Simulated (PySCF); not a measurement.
Gas-phase reaction: 2 SnH2F2 + SnH2 = 2 SnH3F + SnF2

Computed with PySCF and rigid-rotor harmonic-oscillator thermochemistry at 1 bar. † marks an energy on the PBE0/def2-TZVP geometry and frequencies; other levels use their own. CCSD(T) freezes the core. All species are closed-shell singlets. Sn: scalar-relativistic def2 core potential, no spin-orbit coupling. SnH2F2, SnH2, SnH3F: computed as isolated molecules; such fragments, hydroxides, amides, oligomers or adducts are transient or little studied in the gas. CCSD(T) isn't extrapolated to the basis-set limit.

ωB97X-V/def2-TZVP† gives ΔH°(298 K) = -125 kJ.

### Question
What do PBE/def2-SVP, CCSD(T)/def2-SVP†, ωB97M-V/def2-TZVP† give?

### Answer
PBE/def2-SVP: -125 kJ; CCSD(T)/def2-SVP†: -106 kJ; ωB97M-V/def2-TZVP†: -124 kJ. For scale, ΔH°(298 K) is -125 kJ at this level, -124 kJ at ωB97M-V/def2-TZVP†, and runs from -187 to -104 kJ over the 18 levels computed.
